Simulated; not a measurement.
An input for the program (SnSe2 (1T monolayer)):

```yaml
crystal:
  lattice:
    - [3.7734635746, 0.0, 0.0]
    - [-1.8867317873, 3.2679153158, 0.0]
    - [0.0, 0.0, 29.6]
  atoms:
    - { symbol: Sn, position: [0.0, 0.0, 0.5] }
    - { symbol: Se, position: [0.3333333333, 0.6666666667, 0.5537491914] }
    - { symbol: Se, position: [0.6666666667, 0.3333333333, 0.4462508086] }
  periodic: [true, true, false]
kpoints:
  mp_grid: { grid: [9, 9, 1] }
hamiltonian:
  xc: pbesol
  pseudopotentials: { kind: paw, paw: { folder: soft_1 }, xc_functional: pbe }
scf:
  occupations: { method: fixed }
gw:
  n_empty_bands: 209
  ecut_chi: 100
  qp_bands: [v1, c1]
  qp_kpoints: []
  bse:
    transition_bands: [v5, c2]
    qp_source: scissors
    spin: both
    broadening: 0.05
    e_max: 6
    de: 0.05
    n_excitons: 12
    scissors: 1.005
```

```sh
dft run input.yaml --threads 8 --pin off --max-ram 17510MiB --backend cpu --events-out ev --progress --plain --runs-dir out
```

Question: How long will it take on 8 threads of Arm Neoverse V1, shared host, and how much memory?

It took 95 s; on shared hardware allow 47 s to 3.2 min. Peak host memory was 2.2 GiB. The sizes that set the cost: 7167 plane waves a state, 12 irreducible k points, 232 bands summed, 787 plane waves in the screening, 820 rows in the electron-hole matrix and 8 SCF cycles.

The kernel grows as the square of the matrix size, and full diagonalisation as its cube.

[Paths, hosts, dates, memory and timing lines, banners, echoed tables and standing remarks are left out of the program output.]

[Logs are printed without paths, hosts, clocks, repeated set-up lines and the standing remarks that a program may print on its own settings, such as how far it seeks lower states.]

[Runs of the session that timed out or met a known fault of the program may be left out.]

[Cells called generated may have been cut or substituted from an entry of the Crystallography Open Database or the Materials Project.]

[Hosts, paths, dates, database ids (printed as entryN), source tags and the programs' standing remarks are cut or masked in the printed files.]
